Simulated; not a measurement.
# A single-molecule junction: trans-(CH=CH)3 chain with thiolate ends, between Ag atomic chains

Wanted: the relaxed junction, T(E), conductance and thermopower.

Main program and level: unnamed code; DFT PBE, plane waves, PAW; relaxation of a junction, electrodes held but for their tips, in the first sound run; inputs show where later runs differ.

## 1. The structure

The cell holds 26 atoms: 12 Ag, 2 S, 6 C and 6 H. Its edges and angles: a = 10.120 Å, b = 7.000 Å, c = 41.609 Å, α = 90.0°, β = 90.0°, γ = 90.0°. Electrodes: Ag atomic chain; the apex atoms were set 12.349 Å apart; the free molecule is S/C=C/C=C/C=C/S. Regions: lower lead, 6 atoms (6 Ag); bridge, 14 atoms (2 S, 6 C and 6 H); upper lead, 6 atoms (6 Ag). Vacuum lies along a and b. The structure is stacked along c, and the current runs across the ab planes.

## 2. Relaxation of the scattering region

The bridge and the electrodes' tips relax, while 8 atoms stay at the lead's spacing, so that the ends still repeat as a lead. A lower cutoff serves here, since only the geometry is wanted.

Input file input.yaml:

```yaml
crystal:
  lattice:
    - [10.12, 0.0, 0.0]
    - [0.0, 7.0, 0.0]
    - [0.0, 0.0, 41.6094930888]
  atoms:
    - { symbol: Ag, position: [0.500000096, 0.500000262, 0.0] }
    - { symbol: Ag, position: [0.500000096, 0.500000262, 0.063927719] }
    - { symbol: Ag, position: [0.500000096, 0.500000262, 0.127855439] }
    - { symbol: Ag, position: [0.500000096, 0.500000262, 0.191783158] }
    - { symbol: Ag, position: [0.500000096, 0.500000262, 0.255710878] }
    - { symbol: Ag, position: [0.500000096, 0.500000262, 0.319638597] }
    - { symbol: S, position: [0.348715497, 0.499999974, 0.364447017] }
    - { symbol: C, position: [0.463246725, 0.499999923, 0.395295854] }
    - { symbol: C, position: [0.425790437, 0.499999861, 0.426185367] }
    - { symbol: C, position: [0.518892345, 0.499999869, 0.452581756] }
    - { symbol: C, position: [0.481107652, 0.499999836, 0.483490519] }
    - { symbol: C, position: [0.574209581, 0.499999802, 0.509886905] }
    - { symbol: C, position: [0.536753331, 0.499999738, 0.540776418] }
    - { symbol: S, position: [0.651284607, 0.499999835, 0.571625246] }
    - { symbol: H, position: [0.567080629, 0.499999978, 0.388709859] }
    - { symbol: H, position: [0.321150364, 0.499999794, 0.432270529] }
    - { symbol: H, position: [0.623512963, 0.499999902, 0.446512954] }
    - { symbol: H, position: [0.37648706, 0.499999774, 0.489559323] }
    - { symbol: H, position: [0.678849636, 0.499999831, 0.503801738] }
    - { symbol: H, position: [0.432919415, 0.499999842, 0.547362422] }
    - { symbol: Ag, position: [0.500000096, 0.500000262, 0.616433683] }
    - { symbol: Ag, position: [0.500000096, 0.500000262, 0.680361403] }
    - { symbol: Ag, position: [0.500000096, 0.500000262, 0.744289122] }
    - { symbol: Ag, position: [0.500000096, 0.500000262, 0.808216842] }
    - { symbol: Ag, position: [0.500000096, 0.500000262, 0.872144561] }
    - { symbol: Ag, position: [0.500000096, 0.500000262, 0.936072281] }
kpoints:
  mp_grid: { grid: [1, 1, 1] }
scf:
  occupations: { method: fermi_dirac, width: 0.1 }
hamiltonian:
  xc: pbe
relax:
  constraints: [{ sites: [0, 1, 2, 3, 22, 23, 24, 25] }]
  f_tol: 0.07
  max_steps: 30
basis:
  ecutwfc: "340 eV"
```

Command:

```sh
$ dft run input.yaml --threads 8 --pin off --max-ram 16384MiB --backend cpu --events-out ev --progress --plain --runs-dir out
```

Numbers of over 12 decimals in the logs are rounded to 6 here.

What it wrote:

```text
Warning: the atoms were moved onto the symmetric positions of the space group found under crystal.symmetry.tolerance 1.0e-5 (fractional; no operation is sought that the atoms, as they stand in a round, miss by more than twice it, and no atom is moved by as much as it), and the run uses the moved positions. Before a round's move an operation carried an atom to 4.26e-6 Å from where it should land, the largest such dist [...]
Warning: basis.ecutwfc = 340 eV is below the records' recommended 420 eV, and the density's cutoff is lower with it unless basis.ecutrho_ratio is high enough to keep the records' density cutoff: compare with a run at a higher cutoff
Engine: dft, x86_64-unknown-linux-gnu
Pseudopotentials: kind: paw
Pseudopotential: Ag, paw, valence charge 19, recommended cutoff 420 eV (normal), Ag.paw
Pseudopotential: S, paw, valence charge 6, recommended cutoff 420 eV (normal), S.paw
Pseudopotential: C, paw, valence charge 4, recommended cutoff 420 eV (normal), C.paw
Pseudopotential: H, paw, valence charge 1, recommended cutoff 420 eV (normal), H.paw
Functional definition: PBE
  parameter kappa = 0.804
  parameter beta = 0.066725
  exchange = pbe_x(kappa = kappa, mu = beta*pi^2/3)
  correlation = pbe_c(beta = beta)
Crystal: 26 atoms, lattice volume = 2947.616 Å³
Basis set: ecut = 340 eV, 42023 PW (Γ), exchange–correlation on 128×90×512 points (8 copies of the dense FFT grid, shifted against one another)
Bands: 162, of which v1, the nominal top of the filled ones, is band 135 counted from 1 (134 counted from 0)
Symmetry: 4 space group operations
Space group: P2/m (ITA 10), of the structure as read, at distance tolerance 1.4e-4 Å
k-points: 1
Non-local potential: Ag, projectors of the file, l = 0: 3, l = 1: 2, l = 2: 2, l = 3: 1
Non-local potential: S, projectors of the file, l = 0: 2, l = 1: 2, l = 2: 2
Non-local potential: C, projectors of the file, l = 0: 2, l = 1: 2, l = 2: 1
Non-local potential: H, projectors of the file, l = 0: 2, l = 1: 1
PAW form: soft (Blöchl's): semilocal exchange-correlation on the pseudo side does not see the compensation charge
PAW one-centre angular grid: Ag, 590 points (default); XC on 64 Gauss nodes
PAW one-centre angular grid: S, 110 points (default); XC on 64 Gauss nodes
PAW one-centre angular grid: C, 110 points (default); XC on 64 Gauss nodes
PAW one-centre angular grid: H, 110 points (default); XC on 64 Gauss nodes
Initial density: superposition of atomic densities (neutral atoms: chi_scale 0, normalization atom), corrected by the library's trained network
Initial wavefunctions: pseudopotential atomic-orbital guess
Functional: x = pbe(κ = 0.804, μ = 0.219515), c = pbe(β = 0.066725)
SCF iter   1: F=—  HF=-94474.454813 eV  |F-HF|=—  |Δ(HF+E_count)|=         —  Δρ=2.91e-3  dr2=2.97e0  ethr=1.77e-3  ⟨swp⟩=8.0  Hψ=732  notcnv=0  defer=1
preconditioner: auto → LDOS  [insulator: Δε(μ)=0.232 eV  Ē_g=7.297 eV  σ=0.100 eV  W_gap=0.52  n_scr=284 (ndim 8)  ℏωp=9.0 eV  f_vac=0.752  D(μ)=8.06/eV (n_scr^D=18)  ε∞_Penn≈2.5  β→1.0]
SCF iter   2: F=—  HF=-94474.342292 eV  |F-HF|=—  |Δ(HF+E_count)|=   1.13e-1  Δρ=1.63e-3  dr2=3.15e-1  ethr=1.10e-3  ⟨swp⟩=2.0  Hψ=194  notcnv=0  defer=16
SCF iter   3: F=—  HF=-94474.348990 eV  |F-HF|=—  |Δ(HF+E_count)|=   6.70e-3  Δρ=1.13e-3  dr2=6.56e-2  ethr=1.17e-4  ⟨swp⟩=3.0  Hψ=236  notcnv=0  defer=16
SCF iter   4: F=—  HF=-94474.338030 eV  |F-HF|=—  |Δ(HF+E_count)|=   1.10e-2  Δρ=3.94e-4  dr2=1.71e-2  ethr=2.43e-5  ⟨swp⟩=2.0  Hψ=277  notcnv=0  defer=12
SCF iter   5: F=—  HF=-94474.337492 eV  |F-HF|=—  |Δ(HF+E_count)|=   5.38e-4  Δρ=2.74e-4  dr2=6.09e-3  ethr=6.33e-6  ⟨swp⟩=2.0  Hψ=221  notcnv=0  defer=12
SCF iter   6: F=—  HF=-94474.336807 eV  |F-HF|=—  |Δ(HF+E_count)|=   6.85e-4  Δρ=1.57e-4  dr2=1.63e-3  ethr=2.25e-6  ⟨swp⟩=2.0  Hψ=223  notcnv=0  defer=12
SCF iter   7: F=—  HF=-94474.336683 eV  |F-HF|=—  |Δ(HF+E_count)|=   1.23e-4  Δρ=7.68e-5  dr2=5.40e-4  ethr=6.03e-7  ⟨swp⟩=2.0  Hψ=221  notcnv=0  defer=12
SCF iter   8: F=-94474.336605 eV  HF=-94474.336622 eV  |F-HF|=1.64e-5  |Δ(HF+E_count)|=   6.18e-5  Δρ=2.71e-5  dr2=4.88e-5  ethr=3.70e-8  ⟨swp⟩=3.0  Hψ=598  notcnv=0
SCF 1 converged in 8 iterations: F = -94474.336605 eV  dr2 = 4.88e-5
  greatest PAW one-centre occupation: 1.000 electrons in one spin orbital (limit 2), on the Ag atom at site 21 (counted from 0), in its partial waves of l = 0
relax step   1: F+E_penalty+E_count = -94474.33660508 eV  Δ(F+E_penalty+E_count) = +0.000e0 eV  max|allowed force component| = 2.452e0 eV/Å  Δτ_max = 0.0000 Å  (8 SCF iters, dr2 threshold 1.00e-4 eV, accepted)
Initial density: handed on by an earlier stage of this run
Initial wavefunctions: those handed on with the density
iter 1 solved again at ethr=2.21e-4 eV; its pass at ethr=3.10e-3 eV (dr2=5.96e-1 eV) is discarded
SCF iter   1: F=—  HF=-94474.580265 eV  |F-HF|=—  |Δ(HF+E_count)|=         —  Δρ=2.16e-3  dr2=5.00e-1  ethr=2.21e-4  ⟨swp⟩=1.0  Hψ=523  notcnv=0  defer=17
preconditioner: auto → LDOS  [metal: Δε(μ)=0.083 eV  Ē_g=7.257 eV  σ=0.100 eV  W_gap=0.20  n_scr=284 (ndim 8)  ℏωp=9.0 eV  f_vac=0.753  D(μ)=10.34/eV (n_scr^D=24)  β→1.0]
SCF iter   2: F=—  HF=-94474.550959 eV  |F-HF|=—  |Δ(HF+E_count)|=   2.93e-2  Δρ=1.10e-3  dr2=6.03e-2  ethr=1.85e-4  ⟨swp⟩=2.0  Hψ=240  notcnv=0  defer=17
SCF iter   3: F=—  HF=-94474.546397 eV  |F-HF|=—  |Δ(HF+E_count)|=   4.56e-3  Δρ=6.74e-4  dr2=2.00e-2  ethr=2.23e-5  ⟨swp⟩=2.0  Hψ=281  notcnv=0  defer=17
SCF iter   4: F=—  HF=-94474.542385 eV  |F-HF|=—  |Δ(HF+E_count)|=   4.01e-3  Δρ=1.97e-4  dr2=2.18e-3  ethr=7.41e-6  ⟨swp⟩=2.0  Hψ=286  notcnv=0  defer=17
SCF iter   5: F=—  HF=-94474.542104 eV  |F-HF|=—  |Δ(HF+E_count)|=   2.81e-4  Δρ=9.74e-5  dr2=6.34e-4  ethr=8.09e-7  ⟨swp⟩=2.0  Hψ=227  notcnv=0  defer=17
SCF iter   6: F=—  HF=-94474.542119 eV  |F-HF|=—  |Δ(HF+E_count)|=   1.45e-5  Δρ=5.99e-5  dr2=2.81e-4  ethr=2.35e-7  ⟨swp⟩=2.0  Hψ=221  notcnv=0  defer=17
SCF iter   7: F=-94474.542049 eV  HF=-94474.542097 eV  |F-HF|=4.81e-5  |Δ(HF+E_count)|=   2.15e-5  Δρ=2.94e-5  dr2=6.16e-5  ethr=3.70e-8  ⟨swp⟩=3.0  Hψ=578  notcnv=0
SCF 2 converged in 7 iterations: F = -94474.542049 eV  dr2 = 6.16e-5
relax step   2: F+E_penalty+E_count = -94474.54204930 eV  Δ(F+E_penalty+E_count) = -2.054e-1 eV  max|allowed force component| = 1.334e0 eV/Å  Δτ_max = 0.1549 Å  (7 SCF iters, dr2 threshold 1.00e-4 eV, accepted)
iter 1 solved again at ethr=3.62e-4 eV; its pass at ethr=3.10e-3 eV (dr2=9.78e-1 eV) is discarded
SCF iter   1: F=—  HF=-94474.712059 eV  |F-HF|=—  |Δ(HF+E_count)|=         —  Δρ=3.72e-3  dr2=7.94e-1  ethr=3.62e-4  ⟨swp⟩=1.0  Hψ=532  notcnv=0  defer=17
[...]
SCF iter   7: F=-94474.645682 eV  HF=-94474.645751 eV  |F-HF|=6.92e-5  |Δ(HF+E_count)|=   4.48e-5  Δρ=3.64e-5  dr2=8.69e-5  ethr=3.70e-8  ⟨swp⟩=3.0  Hψ=528  notcnv=0
SCF 3 converged in 7 iterations: F = -94474.645682 eV  dr2 = 8.69e-5
relax step   3: F+E_penalty+E_count = -94474.64568150 eV  Δ(F+E_penalty+E_count) = -1.036e-1 eV  max|allowed force component| = 3.794e-1 eV/Å  Δτ_max = 0.1947 Å  (7 SCF iters, dr2 threshold 1.00e-4 eV, accepted)
[... from here on, the SCF cycles and remarks between the steps are left out ...]
relax step   4: F+E_penalty+E_count = -94474.73631951 eV  Δ(F+E_penalty+E_count) = -9.064e-2 eV  max|allowed force component| = 2.338e-1 eV/Å  Δτ_max = 0.1954 Å  (7 SCF iters, dr2 threshold 1.17e-5 eV, accepted)
relax step   5: F+E_penalty+E_count = -94474.86700111 eV  Δ(F+E_penalty+E_count) = -1.307e-1 eV  max|allowed force component| = 2.793e-1 eV/Å  Δτ_max = 0.1950 Å  (11 SCF iters, accepted)
relax step   6: F+E_penalty+E_count = -94474.94987484 eV  Δ(F+E_penalty+E_count) = -8.287e-2 eV  max|allowed force component| = 1.476e-1 eV/Å  Δτ_max = 0.1950 Å  (6 SCF iters, dr2 threshold 2.96e-5 eV, accepted)
relax step   7: F+E_penalty+E_count = -94474.98435708 eV  Δ(F+E_penalty+E_count) = -3.448e-2 eV  max|allowed force component| = 8.324e-2 eV/Å  Δτ_max = 0.2000 Å  (8 SCF iters, dr2 threshold 6.09e-6 eV, accepted)
relax step   8: F+E_penalty+E_count = -94475.00537702 eV  Δ(F+E_penalty+E_count) = -2.102e-2 eV  max|allowed force component| = 8.787e-2 eV/Å  Δτ_max = 0.1952 Å  (12 SCF iters, accepted)
relax step   9: F+E_penalty+E_count = -94475.01730840 eV  Δ(F+E_penalty+E_count) = -1.193e-2 eV  max|allowed force component| = 1.404e-1 eV/Å  Δτ_max = 0.1949 Å  (11 SCF iters, accepted)
relax step  10: F+E_penalty+E_count = -94475.02547898 eV  Δ(F+E_penalty+E_count) = -8.171e-3 eV  max|allowed force component| = 7.495e-2 eV/Å  Δτ_max = 0.1622 Å  (6 SCF iters, dr2 threshold 1.97e-5 eV, accepted)
SCF iter   1: F=—  HF=-94475.029805 eV  |F-HF|=—  |Δ(HF+E_count)|=         —  Δρ=9.87e-4  dr2=1.35e-2  ethr=3.58e-5  ⟨swp⟩=3.0  Hψ=386  notcnv=0  defer=14
preconditioner: auto → LDOS  [metal: Δε(μ)=0.037 eV  Ē_g=7.223 eV  σ=0.100 eV  W_gap=0.09  n_scr=284 (ndim 8)  ℏωp=9.0 eV  f_vac=0.751  D(μ)=10.44/eV (n_scr^D=24)  β→1.0]
SCF iter   2: F=—  HF=-94475.028075 eV  |F-HF|=—  |Δ(HF+E_count)|=   1.73e-3  Δρ=2.47e-4  dr2=2.10e-3  ethr=5.00e-6  ⟨swp⟩=3.0  Hψ=279  notcnv=0  defer=14
SCF iter   3: F=—  HF=-94475.027629 eV  |F-HF|=—  |Δ(HF+E_count)|=   4.46e-4  Δρ=8.10e-5  dr2=4.10e-4  ethr=7.76e-7  ⟨swp⟩=3.0  Hψ=242  notcnv=0  defer=14
SCF iter   4: F=—  HF=-94475.027529 eV  |F-HF|=—  |Δ(HF+E_count)|=   9.97e-5  Δρ=2.58e-5  dr2=3.55e-5  ethr=1.52e-7  ⟨swp⟩=2.0  Hψ=233  notcnv=0  defer=14
SCF iter   5: F=—  HF=-94475.027666 eV  |F-HF|=—  |Δ(HF+E_count)|=   1.36e-4  Δρ=1.33e-5  dr2=1.27e-5  ethr=1.32e-8  ⟨swp⟩=2.0  Hψ=235  notcnv=0  defer=14
SCF iter   6: F=—  HF=-94475.027667 eV  |F-HF|=—  |Δ(HF+E_count)|=   1.25e-6  Δρ=9.01e-6  dr2=4.84e-6  ethr=4.72e-9  ⟨swp⟩=2.0  Hψ=225  notcnv=0  defer=14
SCF iter   7: F=—  HF=-94475.027667 eV  |F-HF|=—  |Δ(HF+E_count)|=   5.86e-7  Δρ=5.16e-6  dr2=1.92e-6  ethr=1.79e-9  ⟨swp⟩=2.0  Hψ=225  notcnv=0  defer=14
SCF iter   8: F=—  HF=-94475.027667 eV  |F-HF|=—  |Δ(HF+E_count)|=   3.60e-8  Δρ=2.65e-6  dr2=6.67e-7  ethr=7.10e-10  ⟨swp⟩=2.0  Hψ=228  notcnv=0  defer=14
SCF iter   9: F=-94475.027667 eV  HF=-94475.027667 eV  |F-HF|=5.78e-9  |Δ(HF+E_count)|=   1.16e-8  Δρ=1.13e-6  dr2=7.69e-8  ethr=3.70e-11  ⟨swp⟩=3.0  Hψ=605  notcnv=0
SCF 11 converged in 9 iterations: F = -94475.027667 eV  dr2 = 7.69e-8
relax step  11: F+E_penalty+E_count = -94475.02766742 eV  Δ(F+E_penalty+E_count) = -2.188e-3 eV  max|allowed force component| = 5.260e-2 eV/Å  Δτ_max = 0.0249 Å  (9 SCF iters, accepted)
SCF converged after 9 iterations
Free energy (F): -94475.027667 eV
Harris-Foulkes:  -94475.027667 eV  (|F-HF|=5.78e-9)
Internal energy: -94474.722837 eV  (E = F + TS)
E sigma→0 (E₀):  -94474.875252 eV
Entropy (-TS):   -0.304830 eV (-11.724 meV/atom)
Fermi energy:    -2.968946 eV
--- Per-component energies (eV) ---
  E_band       = -7537.665080
  E_kinetic    = 7171.801151
  E_local      = -90852.013991  (includes V_loc(G=0)·N_el)
  E_nonlocal   = 1207.875409
  E_hartree    = 41676.648932
  E_xc         = -2725.147250
  E_vxc        = -3376.581059  (∫ρ·V_xc dr)
  E_paw        = -48650.955127  (= ΣΔE_a)
  E_vpaw       = -5042.052705  (= ΣTr[D̂ρ^β])
  E_aug_tail   = -0.001640  (compensation charges beyond the density's cutoff)
  E_ewald      = -2302.930321
  E_smearing   = -0.304830  (= −TS)
  E_closure    = 0.000000  (closes the sum)
  Σ components = -94475.027667   (vs F -94475.027667, Δ=0.00e0)
--- Forces (eV/Å), atoms counted from 1 ---
  atom   1  Ag    -0.00064308     0.00000000     0.02545014
  atom   2  Ag    -0.00661546    -0.00000000    -0.02564841
  atom   3  Ag     0.02762519    -0.00000000     0.04455412
  atom   4  Ag    -0.01938812     0.00000000     0.23519075
  atom   5  Ag    -0.00697486    -0.00000000    -0.01394915
  atom   6  Ag     0.00009577     0.00000000     0.00272681
  atom   7  S      0.03206436    -0.00000000     0.05259977
  atom   8  C     -0.01775630    -0.00000000    -0.03659094
  atom   9  C      0.01489490     0.00000000     0.02816664
  atom  10  C     -0.01189681     0.00000000    -0.02004275
  atom  11  C      0.01189681     0.00000000     0.02004275
  atom  12  C     -0.01489490     0.00000000    -0.02816664
  atom  13  C      0.01775630    -0.00000000     0.03659094
  atom  14  S     -0.03206436    -0.00000000    -0.05259977
  atom  15  H     -0.02369465    -0.00000000     0.00525541
  atom  16  H      0.03229679     0.00000000    -0.01035207
  atom  17  H     -0.03547583     0.00000000     0.01228989
  atom  18  H      0.03547583     0.00000000    -0.01228989
  atom  19  H     -0.03229679    -0.00000000     0.01035207
  atom  20  H      0.02369465    -0.00000000    -0.00525541
  atom  21  Ag    -0.00009577     0.00000000    -0.00272681
  atom  22  Ag     0.00697486     0.00000000     0.01394915
  atom  23  Ag     0.01938812    -0.00000000    -0.23519075
  atom  24  Ag    -0.02762519     0.00000000    -0.04455412
  atom  25  Ag     0.00661546    -0.00000000     0.02564841
  atom  26  Ag     0.00064308     0.00000000    -0.02545014
  max |Σ_I F_I| component: 6.51e-18 eV/Å
--- Relaxed structure (11 steps of the walk, 11 accepted, 0 SCFs on fresh bases) ---
  F+E_penalty+E_count = -94475.02766742 eV   max|allowed force component| = 5.260e-2 eV/Å
  atoms:
    - { symbol: Ag, position: [0.500000, 0.5, -2.423076899917318e-9] }
    - { symbol: Ag, position: [0.500000, 0.5, 0.063928] }
    - { symbol: Ag, position: [0.500000, 0.5, 0.127855] }
    - { symbol: Ag, position: [0.500000, 0.5, 0.191783] }
    - { symbol: Ag, position: [0.606796, 0.5, 0.251466] }
    - { symbol: Ag, position: [0.490192, 0.5, 0.309349] }
    - { symbol: S, position: [0.381851, 0.5, 0.361197] }
    - { symbol: C, position: [0.485858, 0.5, 0.393301] }
    - { symbol: C, position: [0.440126, 0.5, 0.424982] }
    - { symbol: C, position: [0.522664, 0.5, 0.452133] }
    - { symbol: C, position: [0.477336, 0.5, 0.483940] }
    - { symbol: C, position: [0.559874, 0.5, 0.511090] }
    - { symbol: C, position: [0.514142, 0.5, 0.542772] }
    - { symbol: S, position: [0.618149, 0.5, 0.574875] }
    - { symbol: H, position: [0.592797, 0.5, 0.389161] }
    - { symbol: H, position: [0.332876, 0.5, 0.428780] }
    - { symbol: H, position: [0.629902, 0.5, 0.448149] }
    - { symbol: H, position: [0.370098, 0.5, 0.487923] }
    - { symbol: H, position: [0.667124, 0.5, 0.507293] }
    - { symbol: H, position: [0.407203, 0.5, 0.546911] }
    - { symbol: Ag, position: [0.509808, 0.5, 0.626723] }
    - { symbol: Ag, position: [0.393204, 0.5, 0.684606] }
    - { symbol: Ag, position: [0.500000, 0.5, 0.744289] }
    - { symbol: Ag, position: [0.500000, 0.5, 0.808217] }
    - { symbol: Ag, position: [0.500000, 0.5, 0.872145] }
    - { symbol: Ag, position: [0.500000, 0.5, 0.936072] }
```

Run time: 59 s. Hardware: 8 threads of AMD EPYC 7R43, shared host; peak memory 1.7 GiB.

The steps of the relaxation:

| step | energy less that of the first step (eV) | largest force component (eV/Å) |
| --- | --- | --- |
| 1 | 0.0000 | 2.4517 |
| 2 | -0.2054 | 1.3336 |
| 3 | -0.3091 | 0.3794 |
| 4 | -0.3997 | 0.2338 |
| 5 | -0.5304 | 0.2793 |
| 6 | -0.6133 | 0.1476 |
| 7 | -0.6478 | 0.0832 |
| 8 | -0.6688 | 0.0879 |
| 9 | -0.6807 | 0.1404 |
| 10 | -0.6889 | 0.0749 |
| 11 | -0.6911 | 0.0526 |

Forces are held to the 4 operations that the run works with; a distortion that breaks them can't arise in this run.

The atoms that moved most (Å):

| atom | dx | dy | dz | length |
| --- | --- | --- | --- | --- |
| Ag22 | -1.081 | 0.000 | 0.177 | 1.095 |
| Ag5 | 1.081 | 0.000 | -0.177 | 1.095 |
| Ag6 | -0.099 | 0.000 | -0.428 | 0.440 |
| Ag21 | 0.099 | 0.000 | 0.428 | 0.440 |
| S14 | -0.335 | 0.000 | 0.135 | 0.362 |
| S7 | 0.335 | 0.000 | -0.135 | 0.362 |
| H20 | -0.260 | 0.000 | -0.019 | 0.261 |
| H15 | 0.260 | 0.000 | 0.019 | 0.261 |

This step gave:

```yaml
energy_at_zero_smearing: -94474.8753 eV
```

The largest force component on a free atom ends at 0.053 eV/Å, under the limit of 0.07. The apex atoms end 13.21 Å apart, and their nearest bridge atoms lie at 2.42 Å (Ag–S) and 2.42 Å (Ag–S).

[end of part 1 of 4]

[Logs are printed without paths, hosts, clocks, repeated set-up lines and the standing remarks that a program may print on its own settings, such as how far it seeks lower states.]

[Hosts, paths, dates, database ids (printed as entryN), source tags and the programs' standing remarks are cut or masked in the printed files.]
